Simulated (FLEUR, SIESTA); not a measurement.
A FLEUR input for a self-consistent single point of CdS (P1, 2 atoms in the cell) (DFT, PBE, all-electron FLAPW (FLEUR), scalar-relativistic valence):

Input of the input generator:

```
CdS
&input film=f /
-0.0000000000 2.9429550000 2.9429550000
2.9429550000 -0.0000000000 2.9429550000
2.9429550000 2.9429550000 -0.0000000000
1.8897261246
1.0 1.0 1.0

2
48 -0.0055360000 0.0024410000 -0.0020800000
16 0.2555360000 0.2475590000 0.2520800000

&comp jspins=1 /
&kpt div1=7 div2=7 div3=7 /
&end /
```

```xml
<?xml version="1.0" encoding="UTF-8" standalone="no"?>
<fleurInput fleurInputVersion="0.39">
   <comment>
      CdS                                                                                                 
   </comment>
   <calculationSetup>
      <cutoffs Kmax="4.7" Gmax="14.1" GmaxXC="14.1" numbands="0"/>
      <scfLoop itmax="60" minDistance="0.00001" maxIterBroyd="25" imix="Anderson" alpha="0.05" precondParam="0.0" spinf="2.0"/>
      <coreElectrons ctail="T" frcor="F" kcrel="0" coretail_lmax="0"/>
      <xcFunctional name="pbe" relativisticCorrections="F"/>
      <magnetism jspins="1"/>
      <soc l_soc="F" theta="0.0" phi="0.0" spav="F"/>
      <expertModes spex="0" secvar="F"/>
      <geometryOptimization l_f="T" forcealpha="1.0" forcemix="BFGS" epsdisp="0.00001" epsforce="0.00001"/>
      <ldaU l_linMix="F" mixParam="0.05" spinf="1.0"/>
   </calculationSetup>
   <cell>
      <bzIntegration valenceElectrons="24.0" mode="hist" fermiSmearingEnergy="0.00183747">
         <kPointListSelection listName="default-1"/>
         <!-- k-points included here -->
         <xi:include xmlns:xi="http://www.w3.org/2001/XInclude" href="kpts.xml"> </xi:include>
      </bzIntegration>
      <!-- symmetry operations included here -->
      <xi:include xmlns:xi="http://www.w3.org/2001/XInclude" href="sym.xml"> </xi:include>
      <bulkLattice scale="1.0">
         <bravaisMatrix>
            <row-1>    0.0000000000000000     5.5613789470221926     5.5613789470221926</row-1>
            <row-2>    5.5613789470221926     0.0000000000000000     5.5613789470221926</row-2>
            <row-3>    5.5613789470221926     5.5613789470221926     0.0000000000000000</row-3>
         </bravaisMatrix>
      </bulkLattice>
   </cell>
   <atomSpecies>
      <species name="Cadmium (Cd)" element="Cd" atomicNumber="48">
         <mtSphere radius="2.63" gridPoints="925" logIncrement="0.014"/>
         <atomicCutoffs lmax="10" lnonsphr="8"/>
         <electronConfig flipSpins="F">
            <coreConfig>(1s1/2) (2s1/2) (2p1/2) (2p3/2) (3s1/2) (3p1/2) (3p3/2) (4s1/2) (3d3/2) (3d5/2)</coreConfig>
            <valenceConfig>(4p1/2) (4p3/2) (5s1/2) (4d3/2) (4d5/2)</valenceConfig>
         </electronConfig>
         <energyParameters s="5" p="5" d="4" f="4"/>
         <lo type="SCLO" l="1" n="4" eDeriv="0"/>
         <lo type="HELO" l="2" n="5" eDeriv="0"/>
      </species>
      <species name="Sulfur (S)" element="S" atomicNumber="16">
         <mtSphere radius="1.72" gridPoints="605" logIncrement="0.019"/>
         <atomicCutoffs lmax="8" lnonsphr="6"/>
         <electronConfig flipSpins="F">
            <coreConfig>(1s1/2) (2s1/2) (2p1/2) (2p3/2)</coreConfig>
            <valenceConfig>(3s1/2) (3p1/2) (3p3/2)</valenceConfig>
            <stateOccupation state="(3p1/2)" spinUp="0.6666666666667" spinDown="0.6666666666667"/>
            <stateOccupation state="(3p3/2)" spinUp="1.3333333333333" spinDown="1.3333333333333"/>
         </electronConfig>
         <energyParameters s="3" p="3" d="3" f="4"/>
      </species>
   </atomSpecies>
   <atomGroups>
      <atomGroup species="Cadmium (Cd)">
         <relPos label="                   1">-.0055360000 .0024410000 -.0020800000</relPos>
         <force calculate="T" relaxXYZ="TTT"/>
      </atomGroup>
      <atomGroup species="Sulfur (S)">
         <relPos label="                   2">.2555360000 .2475590000 .2520800000</relPos>
         <force calculate="T" relaxXYZ="TTT"/>
      </atomGroup>
   </atomGroups>
   <output dos="F" band="F" slice="F">
      <checks vchk="F" cdinf="F"/>
      <bandDOS minEnergy="-.5*Htr" maxEnergy="0.5*Htr" sigma="0.015" storeEVData="T"/>
      <vacuumDOS vacdos="F" integ="F" star="F" nstars="0" locx1="0.0" locy1="0.0" locx2="0.0" locy2="0.0" nstm="0" tworkf="0.0"/>
      <unfoldingBand unfoldBand="F" supercellX="1" supercellY="1" supercellZ="1"/>
      <plotting iplot="0" polar="F">
         <plot TwoD="T" vec1="  1.0  0.0  0.0" vec2="  0.0  1.0  0.0" vec3="  0.0  0.0  1.0" zero="  0.0  0.0  0.0" file="plot"/>
      </plotting>
      <chargeDensitySlicing numkpt="0" minEigenval="0.0" maxEigenval="0.0" nnne="0" pallst="F"/>
      <specialOutput eonly="F"/>
      <magneticCircularDichroism mcd="F" energyLo="-10.0" energyUp="0.0"/>
   </output>
  <!-- We include the file relax.xml here to enable relaxations (see documentation) -->
  <xi:include xmlns:xi="http://www.w3.org/2001/XInclude" href="relax.xml"> <xi:fallback/> </xi:include>
</fleurInput>
```

Question: Give the SIESTA input for the same structure, mesh, smearing and functional.

Answer: One input that does it (others would too):

```
# files in the folder: Cd.psml S.psml (PseudoDojo PBE standard)
SystemName  CdS
SystemLabel cds

NumberOfAtoms                2
NumberOfSpecies              2
%block ChemicalSpeciesLabel
  1 48 Cd
  2 16 S
%endblock ChemicalSpeciesLabel
LatticeConstant              1.0 Bohr
%block LatticeVectors
     0.000000000    5.561378947    5.561378947
     5.561378947    0.000000000    5.561378947
     5.561378947    5.561378947    0.000000000
%endblock LatticeVectors
AtomicCoordinatesFormat      Ang
%block AtomicCoordinatesAndAtomicSpecies
     0.001062407   -0.022413545   -0.009108446  1
     1.470415093    1.493891045    1.480585946  2
%endblock AtomicCoordinatesAndAtomicSpecies

XC.functional                GGA
XC.authors                   PBE
PAO.BasisSize                DZP
PAO.EnergyShift              0.01 Ry
MeshCutoff                   400 Ry
%block kgrid.MonkhorstPack
    7   0   0  0.0
    0   7   0  0.0
    0   0   7  0.0
%endblock kgrid.MonkhorstPack
OccupationFunction           FD
ElectronicTemperature        0.05 eV

MaxSCFIterations             150
SCF.Mixer.Method             Pulay
SCF.Mixer.Weight             0.2
SCF.Mixer.History            8
SCF.DM.Tolerance             1.0E-04
Diag.ParallelOverK           true
WriteForces                  true
```

Basis settings and potentials, where a program has them, do not carry over. This input uses DFT, GGA PBE, numerical atomic orbitals DZP, PseudoDojo PBE standard norm-conserving potentials (rewritten from UPF to PSML).

The starting cell comes from a database of computed structures (which also holds hypothetical and non-ambient phases and stackings), without a prior relaxation at this level. Its atoms were displaced at random from the sites of space group no. 216.
